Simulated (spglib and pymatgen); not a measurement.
**PdF3 in R-3c**

Space group R-3c, hexagonal axes (No. 167); a = 5.013 Å, b = 5.013 Å, c = 14.118 Å, α = 90.00°, β = 90.00°, γ = 120.00°

```json
[
 {"atom": "Pd", "site": "6b", "symmetry": "-3.", "x": "0.0000", "y": "0.0000", "z": "0.0000"},
 {"atom": "F", "site": "18e", "symmetry": ".2", "x": "0.3476", "y": "0.3476", "z": "0.7500"}
]
```

In the conventional cell, repeated periodically, the F atom at (0.3476, 0.3476, 0.7500) of the first cell is replaced by Sc; no atom relaxes.

Question: What space group results, and how do the sites split?

Answer: Monoclinic, point group 2 (order 2, from 12), Pearson symbol mS48. Sites in one of the equivalent settings:

Space group C2 (No. 5); a = 8.682 Å, b = 5.013 Å, c = 14.118 Å, α = 90.00°, β = 90.00°, γ = 90.00°

```json
[
 {"atom": "Pd", "site": "4c", "symmetry": "1", "x": "0.0000", "y": "0.0000", "z": "0.2500"},
 {"atom": "Pd", "site": "4c", "symmetry": "1", "x": "0.1667", "y": "0.5000", "z": "0.0833"},
 {"atom": "F", "site": "4c", "symmetry": "1", "x": "0.3333", "y": "0.3476", "z": "0.1667"},
 {"atom": "F", "site": "2a", "symmetry": "2", "x": "0.0000", "y": "0.6524", "z": "0.0000"},
 {"atom": "F", "site": "4c", "symmetry": "1", "x": "0.1595", "y": "0.8262", "z": "0.1667"},
 {"atom": "F", "site": "4c", "symmetry": "1", "x": "0.1738", "y": "0.1738", "z": "0.0000"},
 {"atom": "F", "site": "4c", "symmetry": "1", "x": "0.0071", "y": "0.3262", "z": "0.1667"},
 {"atom": "Pd", "site": "4c", "symmetry": "1", "x": "0.3333", "y": "0.0000", "z": "0.4167"},
 {"atom": "Sc", "site": "2b", "symmetry": "2", "x": "0.5000", "y": "0.8476", "z": "0.5000"},
 {"atom": "F", "site": "4c", "symmetry": "1", "x": "0.1667", "y": "0.1524", "z": "0.3333"},
 {"atom": "F", "site": "4c", "symmetry": "1", "x": "0.3262", "y": "0.3262", "z": "0.5000"},
 {"atom": "F", "site": "4c", "symmetry": "1", "x": "0.1595", "y": "0.1738", "z": "0.6667"},
 {"atom": "F", "site": "4c", "symmetry": "1", "x": "0.4929", "y": "0.1738", "z": "0.3333"}
]
```

Coordinates from mp-13679 of the Materials Project (computed, not measured). (spglib and pymatgen; tolerance 0.01 Å.)
